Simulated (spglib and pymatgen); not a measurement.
## Pb2ClOF: one structure

```
Pb2ClOF
1.0
    2.91512    -6.41001     0.00000
    2.91512     6.41001     0.00000
    0.00000     0.00000     5.86879
Pb Cl O F
4 2 2 2
Direct
  0.60232   0.39768   0.78125
  0.39768   0.60232   0.21875
  0.89768   0.10232   0.78125
  0.10232   0.89768   0.21875
  0.75000   0.25000   0.21350
  0.25000   0.75000   0.78650
  0.25000   0.25000   0.00000
  0.75000   0.75000   0.00000
  0.75000   0.75000   0.50000
  0.25000   0.25000   0.50000
```

Problem. Compute the reciprocal basis b1, b2, b3 (a_i·b_j = 2π δ_ij).

Solution. rows in 1/Å:
```
 1.0777  -0.4901   0.0000
 1.0777   0.4901   0.0000
 0.0000   0.0000   1.0706
```

Zone volume 1.131 Å⁻³.

Problem. Reduce the Γ-centred 8×8×8 Monkhorst–Pack mesh by symmetry and time reversal: how many points are left?

Solution. 105 of 512.

The structure is the DFT-relaxed one (GGA, GGA+U or r2SCAN) of Materials Project entry mp-23104. By spglib and pymatgen, symprec 0.01 Å.
